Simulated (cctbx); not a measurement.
# Resonant diffraction in NiSbTe

Space group P2_1/c (no. 14), a = 6.5260 Å, b = 6.4350 Å, c = 6.6370 Å, α = 90.00°, β = 114.15°, γ = 90.00°.

| atom | mult. | x | y | z | Ueq (Å²) |
| --- | --- | --- | --- | --- | --- |
| Te1 | 4 | 0.6514 | 0.6364 | 0.8211 | 0.0120 |
| Sb1 | 4 | 0.8545 | 0.3632 | 0.6145 | 0.0070 |
| Ni1 | 4 | 0.7298 | 0.0017 | 0.7165 | 0.0209 |

This is a model crystal, built by substitution and not relaxed, with assumed displacement parameters.

Calculated with cctbx: free-atom f′ and f″ from the Sasaki tables, no fine structure; amplitudes in electrons.

| E (eV) | F 1 0 0 | F 1 1 1 | F 0 2 2 | F 1 1 0 |
| --- | --- | --- | --- | --- |
| 7733 | 7.9 | 144.5 | 53.0 | 3.4 |
| 8083 | 7.5 | 147.5 | 50.1 | 3.5 |
| 8213 | 7.2 | 150.2 | 47.7 | 3.6 |
| 8273 | 6.8 | 152.7 | 45.3 | 3.6 |
| 8303 | 6.5 | 155.3 | 42.8 | 3.6 |
| 8318 | 6.1 | 157.9 | 40.3 | 3.6 |
| 8325 | 5.8 | 160.3 | 38.1 | 3.7 |
| 8329 | 5.4 | 162.9 | 35.7 | 3.7 |
| 8337 | 5.8 | 161.9 | 37.0 | 3.7 |
| 8341 | 6.1 | 158.9 | 39.6 | 3.6 |
| 8348 | 6.5 | 156.3 | 41.9 | 3.6 |
| 8363 | 6.9 | 153.4 | 44.5 | 3.6 |
| 8393 | 7.2 | 150.6 | 47.0 | 3.5 |
| 8483 | 7.7 | 146.9 | 50.4 | 3.5 |
| 8733 | 8.3 | 142.9 | 54.0 | 3.5 |

**Question.** Which edge is crossed, and why do the reflections move as they do?

The K edge of Ni. The edge is at 8333 eV. f′ of Ni falls from -3.9 e at 8213 eV to -7.5 e at 4 eV below it, and f″ steps from 0.48 to 3.91 e across it. Over that approach |F| changes by -25 % (1 0 0), +8 % (1 1 1), -25 % (0 2 2) and +3 % (1 1 0): a reflection falls where Ni scatters in phase with the total and rises where it scatters against it; it hardly moves where the Ni term is small or cancels by symmetry. Above the edge the larger f″ enters the imaginary part, where it can add to or cancel the other atoms' f″. The structure is centrosymmetric, so Friedel mates stay equal.

Cost of the run (cctbx, resonant scattering, NiSbTe): 0.39 s of wall time on 1 thread of Arm Neoverse N1, shared host.
